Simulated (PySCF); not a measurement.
Gas-phase reaction: GeO + 2 H2O2 ⇌ Ge(OH)4 + O

Method: PySCF energies (xtb for GFN2) plus ideal-gas RRHO corrections (1 bar). S°(298 K) at PBE0/def2-TZVP differs from the NASA 1993 table for H2O2 (-8 J/mol/K); whether the harmonic model or the table's entry is off was not settled. † marks an energy on the PBE0/def2-TZVP geometry and frequencies; other levels use their own. MP2 freezes the core. 6-31G* has spherical d functions here. Open shells (unrestricted): O (multiplicity 3, electronic degeneracy 9); the rest are closed-shell singlets. GFN2 has no spin-polarisation term. Spin-orbit splitting is ignored; it lowers the true energy and changes the entropy of O. B3LYP is the form with VWN-RPA correlation. Ge: all electrons, no relativistic terms. No R ln 2 is added for the mirror-image form of H2O2. Ge(OH)4: computed as isolated molecules; such fragments, hydroxides, amides, oligomers or adducts are transient or little studied in the gas. MP2 isn't extrapolated to the basis-set limit; its ΔH°(298 K) is -484.0 kJ in def2-SVP and -492.2 kJ in def2-TZVPP. The harmonic model lacks anharmonicity and excited electronic states, which grow with temperature; levels with a mode under 35 cm⁻¹ are left out. Internal rotation in H2O2, Ge(OH)4 is treated as a harmonic vibration of one conformer, which makes the entropy rough. Warning, point group unlike the PBE0 one: H2O2 (GFN2-xTB).

| level | ΔE electronic, kJ | ΔH°(298 K), kJ | ΔS°(298 K), J/K | ΔG°(1600 K), kJ |
|---|---|---|---|---|
| B3LYP/6-31G* | -374 | -376 | -166 | -153 |
| GFN2-xTB | 149 | 146 | -161 | 355 |
| HF/6-31G* | -706 | -713 | -168 | -489 |
| M06-2X/def2-TZVP† | -535 | -538 | -163 | -321 |
| MP2/def2-TZVPP† | -490 | -492 | -163 | -275 |
| PBE0/def2-SVP† | -450 | -453 | -163 | -236 |
ΔH° is lowest at HF/6-31G* and highest at GFN2-xTB. No reference value is set beside these.
